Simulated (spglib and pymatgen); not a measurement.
# Tl₃CO₃F structure problem

Data:

```
Tl3CO3F
1.0
    7.62867     0.00000     0.00000
    0.00000     6.24973     0.00000
   -3.81014     0.00000     6.62820
Tl C O F
6 2 6 2
Direct
  0.33432   0.25000   0.58307
  0.66568   0.75000   0.41693
  0.08454   0.75000   0.24928
  0.91546   0.25000   0.75072
  0.74664   0.25000   0.16641
  0.25336   0.75000   0.83359
  0.32878   0.25000   0.16690
  0.67122   0.75000   0.83310
  0.30628   0.25000   0.98617
  0.69372   0.75000   0.01383
  0.17029   0.25000   0.18986
  0.82971   0.75000   0.81014
  0.50969   0.25000   0.32484
  0.49031   0.75000   0.67516
  0.00000   0.00000   0.50000
  0.00000   0.50000   0.50000
```

Task: Find the space group, the conventional cell and the occupied Wyckoff positions.

Result: Monoclinic, point group 2/m, Pearson symbol mP16; the primitive cell holds 16 atoms. Sites, in one of the equivalent choices of origin:

Space group P2₁/m (No. 11); a = 7.6287 Å, b = 6.2497 Å, c = 7.6453 Å, α = 90.00°, β = 119.89°, γ = 90.00°

| atom | site | symmetry | x | y | z |
|---|---|---|---|---|---|
| Tl | 2e | m | 0.3343 | 0.2500 | 0.5831 |
| Tl | 2e | m | 0.0845 | 0.7500 | 0.2493 |
| Tl | 2e | m | 0.7466 | 0.2500 | 0.1664 |
| C | 2e | m | 0.3288 | 0.2500 | 0.1669 |
| O | 2e | m | 0.6937 | 0.7500 | 0.0138 |
| O | 2e | m | 0.1703 | 0.2500 | 0.1899 |
| O | 2e | m | 0.5097 | 0.2500 | 0.3248 |
| F | 2c | -1 | 0.0000 | 0.0000 | 0.5000 |

Coordinates from mp-555013 of the Materials Project (computed, not measured). Worked out with spglib and pymatgen to 0.01 Å.
